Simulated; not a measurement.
Unnamed-code run on Tc₃Sb (P1, 4 atoms in the cell): self-consistent single point.

Method: PBEsol, harder PAW files (source: dft) made with PBE (plane waves; the unnamed code).

```
CELL_PARAMETERS angstrom
      0.00000     3.44339     3.44339
      3.44339     0.00000     3.44339
      3.44339     3.44339     0.00000
ATOMIC_POSITIONS crystal
  Sb 0.00002 0.00443 0.99996
  Tc 0.50219 0.49492 0.49753
  Tc 0.25272 0.24914 0.24583
  Tc 0.74506 0.75151 0.75667
```

Reference input (self-consistent single point, DFT, PBEsol, plane waves, harder PAW files (source: dft) made with PBE): basis.ecutwfc = 500 eV; kpoints.mp_grid.grid = 6 6 6; hamiltonian.xc = pbesol; hamiltonian.pseudopotentials = {kind: paw, source: dft}; scf.occupations.method = gaussian; scf.occupations.width = 0.272 eV. This run's input differs from it in these lines:

Input for the unnamed code:
```diff
@@ -13,3 +13,3 @@
 kpoints:
-  mp_grid: { grid: [6, 6, 6] }
+  mp_grid: { grid: [4, 4, 4] }
 hamiltonian:
@@ -18,3 +18,3 @@
 scf:
-  occupations: { method: gaussian, width: 0.272 }
+  occupations: { method: gaussian, width: 0.03 }
 output:
```

Output (repeated stretches shortened):

```
SCF iter   1: F=—  HF=-25192.159345 eV  |F-HF|=—  |Δ(HF+E_count)|=         —  Δρ=4.71e-2  dr2=3.67e0  ethr=3.10e-3  ⟨swp⟩=5.5  Hψ=4801  notcnv=0
all-band conjugate gradients solve this SCF's bands
preconditioner: auto → Kerker (q_TF=auto, 2.633 Å⁻¹)
SCF iter   2: F=—  HF=-25191.450056 eV  |F-HF|=—  |Δ(HF+E_count)|=   7.09e-1  Δρ=2.93e-2  dr2=1.46e0  ethr=3.10e-3  ⟨swp⟩=2.0  Hψ=1854  notcnv=0  defer=56
   [... lines left out ...]
SCF iter   6: F=—  HF=-25190.945264 eV  |F-HF|=—  |Δ(HF+E_count)|=   2.56e-4  Δρ=3.91e-4  dr2=1.12e-4  ethr=2.36e-6  ⟨swp⟩=1.1  Hψ=1391  notcnv=0  defer=53
SCF iter   7: F=—  HF=-25190.945252 eV  |F-HF|=—  |Δ(HF+E_count)|=   1.19e-5  Δρ=9.50e-5  dr2=5.41e-6  ethr=1.70e-7  ⟨swp⟩=2.0  Hψ=1741  notcnv=0  defer=53
SCF iter   8: F=—  HF=-25190.945253 eV  |F-HF|=—  |Δ(HF+E_count)|=   8.74e-7  Δρ=1.80e-5  dr2=3.29e-7  ethr=8.19e-9  ⟨swp⟩=2.7  Hψ=2610  notcnv=0  defer=53
SCF iter   9: F=-25190.945253 eV  HF=-25190.945253 eV  |F-HF|=3.39e-8  |Δ(HF+E_count)|=   2.24e-8  Δρ=8.13e-6  dr2=4.54e-8  ethr=1.52e-10  ⟨swp⟩=9.8  Hψ=5642  notcnv=0
SCF 1 converged in 9 iterations: F = -25190.945253 eV  dr2 = 4.54e-8
Free energy (F): -25190.945253 eV
Internal energy: -25190.938336 eV  (E = F + TS)
E sigma→0 (E₀):  -25190.941795 eV
Entropy (-TS):   -0.006917 eV (-1.729 meV/atom)
Fermi energy:    15.523056 eV
--- Forces (eV/Å), atoms counted from 1 ---
  atom   1  Sb    -0.05499005    -0.00409608    -0.04068282
  atom   2  Tc    -0.11513805    -0.00598287    -0.00699234
  atom   3  Tc     0.14241934     0.02149443     0.00078668
  atom   4  Tc     0.02770224    -0.01141540     0.04688356
--- Stress (GPa, compression-positive) ---
      -36.501428      -0.117015       0.110543
       -0.117015     -36.582448       0.273060
        0.110543       0.273060     -36.580672
  P = ⅓ Tr σ = -36.5548 GPa (-365.548 kbar)
  The stress holds the Pulay correction. Without it, at fixed plane waves, as pw.x and ABINIT print it: P = -36.5717 GPa
```

The run converged in 9 iterations. Against the reference run the free energy rises by 42.7 meV/atom, the pressure goes from -36.31 to -36.55 GPa and the largest force goes from 0.096 to 0.144 eV/Å.

The starting cell was generated: these elements placed on a structure prototype, without a prior relaxation; it need not be a known phase or ordering of this composition. Its atoms were displaced at random. Spin polarisation is off. With a pressure of about -37 GPa the cell is away from its equilibrium volume at this level. The unnamed code's pressure includes its estimate of the finite-basis (Pulay) stress.
